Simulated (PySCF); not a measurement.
Gas-phase reaction: InCl3 + 3 F2 → InF3 + 3 ClF

Method: PySCF energies (xtb for GFN2) plus ideal-gas RRHO corrections (1 bar). † marks an energy on the PBE0/def2-TZVP geometry and frequencies; other levels use their own. CCSD(T) freezes the core. All species are closed-shell singlets. In: scalar-relativistic def2 core potential, no spin-orbit coupling. CCSD(T) isn't extrapolated to the basis-set limit.

HF/def2-TZVP† gives ΔH°(298 K) = -574 kJ.

Task: What do GFN2-xTB, LDA/def2-TZVP†, CCSD(T)/def2-TZVPP† give?

Result: GFN2-xTB: -445 kJ; LDA/def2-TZVP†: -528 kJ; CCSD(T)/def2-TZVPP†: -504 kJ. For scale, ΔH°(298 K) is -574 kJ at this level, -529 kJ at ωB97M-V/def2-TZVP†, and runs from -574 to -412 kJ over the 18 levels computed.
